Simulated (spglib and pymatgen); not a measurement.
**LaGe3Ru: a form to analyse**

This cell was written in a non-standard basis with a shifted origin.

```yaml
crystal:
  lattice:
    - [2.21846, -2.21846, 5.07005]
    - [0.00000, -4.43691, 10.14009]
    - [4.43691, 0.00000, -10.14009]
  atoms:
    - { symbol: Ge, position: [0.46903, 0.32561, 0.70138] }
    - { symbol: Ge, position: [0.80063, 0.65981, 0.53558] }
    - { symbol: Ge, position: [0.46903, 0.82561, 0.20138] }
    - { symbol: La, position: [0.94739, 0.08643, 0.96220] }
    - { symbol: Ru, position: [0.26887, 0.42569, 0.30146] }
```

**Question.** What is the symmetry of this crystal? Give space group, standard cell and sites.

**Answer.** Tetragonal, point group 4mm, Pearson symbol tI10; the primitive cell holds 5 atoms. Sites, in one of the equivalent choices of origin:

Space group I4mm (No. 107); a = b = 4.437 Å, c = 10.140 Å, α = β = γ = 90.00°

```
atom  site  symmetry       x       y       z
----  ----  --------  ------  ------  ------
La      2a       4mm  0.0000  0.0000  0.9984
Ge      2a       4mm  0.0000  0.0000  0.4250
Ge      4b      2mm.  0.0000  0.5000  0.2592
Ru      2a       4mm  0.0000  0.0000  0.6591
```

Coordinates from mp-1068387 of the Materials Project (computed, not measured). Analysis: spglib and pymatgen, 0.01 Å.
